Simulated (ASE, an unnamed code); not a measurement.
One thermal frame of LaB6 (CaB6 type), cell La8B48, started from the crystal [in the CHGNet run: it stayed crystalline; mean temperature 2732 K (target 2740 K); density 4.31 g/cm³, volume +9 % from the start crystal's], 2740 K, computed in the unnamed code (plane waves, PAW) at several levels on the same positions and k-sampling (one point, (1/4, 1/4, 1/4)); no spin polarisation or spin-orbit coupling.

The frame comes from MD with CHGNet (ASE). The base level is PBE (cutoff 420 eV), whose static pressure on this k-sampling is -1.3 GPa. On the run's last frame a denser k-mesh moved the forces by 0.064 eV/Å rms, the static pressure by 0.10 GPa and the free energy by 5 meV/atom, which is about how far such values are converged. That check is the base level's. Differences between levels on one k-sampling err less than the absolute values. Cutoffs of the other levels: 500 eV for r2SCAN, the files' default (420 eV for most) otherwise. Volume per atom 11.21 Å³.

```json
[
 {"level": "PBE", "static pressure less the base's (GPa)": "0", "rms force change from the base (eV/Å)": "0", "cost": "(base)"},
 {"level": "r2SCAN", "static pressure less the base's (GPa)": "-0.2", "rms force change from the base (eV/Å)": "0.09", "cost": "about 40 core-seconds (a rough figure)"},
 {"level": "PBEsol", "static pressure less the base's (GPa)": "(withheld)", "rms force change from the base (eV/Å)": "0.04", "cost": "roughly 12 core-seconds"},
 {"level": "LDA", "static pressure less the base's (GPa)": "(withheld)", "rms force change from the base (eV/Å)": "(withheld)", "cost": "about 11 core-seconds (a rough figure)"}
]
```

Problem. Complete the blanks.

Solution. 
- PBEsol, static pressure less the base's (GPa): -2.9
- LDA, static pressure less the base's (GPa): -6.3
- LDA, rms force change from the base (eV/Å): 0.09

The unnamed code is a quantum-chemistry and plane-wave program.
